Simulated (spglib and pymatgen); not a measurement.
Nd3SbO7 in Cmcm

Space group Cmcm (No. 63); a = 10.929 Å, b = 7.543 Å, c = 7.663 Å, α = β = γ = 90.00°

```tsv
atom	site	symmetry	x	y	z
Nd	4a	2/m..	0.0000	0.0000	0.0000
Nd	8g	..m	0.2269	0.2933	0.2500
Sb	4b	2/m..	0.0000	0.5000	0.0000
O	16h	1	0.3741	0.1859	0.0344
O	8g	..m	0.1318	0.0209	0.2500
O	4c	m2m	0.0000	0.4208	0.2500
```

Question: Describe the stacking of atomic layers parallel to (001) and the surface mesh of an ideal cut.

Answer: Surface mesh 6.640 Å × 6.640 Å, angle 110.8°, area 41.22 Å². The stacking repeats (up to a lateral shift) every 7.663 Å. Layers (atoms within 0.1 Å grouped), per mesh:

```csv
layer,height (Å),atoms,formal charge,gap to next (Å)
1,0.00,Nd2 O3,0,1.65
2,1.65,O2,-4,0.26
3,1.92,Nd Sb,+8,0.26
4,2.18,O2,-4,1.65
5,3.83,Nd2 O3,0,1.65
6,5.48,O2,-4,0.26
7,5.75,Nd Sb,+8,0.26
8,6.01,O2,-4,1.65
```

With formal charges Nd +3, Sb +5, O -2: the layers are charged, but a repeat unit that starts at layer 1 has no dipole, Tasker type II (non-polar for that cut).

The structure is the DFT-relaxed one (GGA, GGA+U or r2SCAN) of Materials Project entry mp-754269. (spglib and pymatgen; tolerance 0.01 Å.)
